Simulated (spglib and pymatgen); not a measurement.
**YTiGe structure problem**

Space group I4/mmm (No. 139); a = 4.038 Å, b = 4.038 Å, c = 15.422 Å, α = 90.00°, β = 90.00°, γ = 90.00°

```json
[
 {"atom": "Y", "site": "4e", "symmetry": "4mm", "x": "0.0000", "y": "0.0000", "z": "0.3253"},
 {"atom": "Ti", "site": "4c", "symmetry": "mmm.", "x": "0.0000", "y": "0.5000", "z": "0.0000"},
 {"atom": "Ge", "site": "4e", "symmetry": "4mm", "x": "0.0000", "y": "0.0000", "z": "0.1218"}
]
```

Question: List the spots of the zero-order Laue zone for the beam along [210].

Answer: one of each Friedel pair, out to 0.90 1/Å (kinematic intensities, thin crystal, no double diffraction; above 0.5 % of the strongest):

```csv
hkl,g (1/Å),d (Å),I (%)
002,0.130,7.711,3.6
004,0.259,3.856,8.1
006,0.389,2.570,100
008,0.519,1.928,11
1 -2 3,0.587,1.704,3.8
1 -2 -3,0.587,1.704,3.8
1 -2 5,0.642,1.558,25
1 -2 -5,0.642,1.558,25
0 0 10,0.648,1.542,10.0
1 -2 7,0.716,1.397,1.1
1 -2 -7,0.716,1.397,1.1
0 0 12,0.778,1.285,5.1
1 -2 9,0.804,1.243,21
1 -2 -9,0.804,1.243,21
1 -2 11,0.903,1.107,11
1 -2 -11,0.903,1.107,11
```

Structure: Materials Project mp-10455, relaxed with DFT. Analysis: spglib and pymatgen, 0.01 Å.
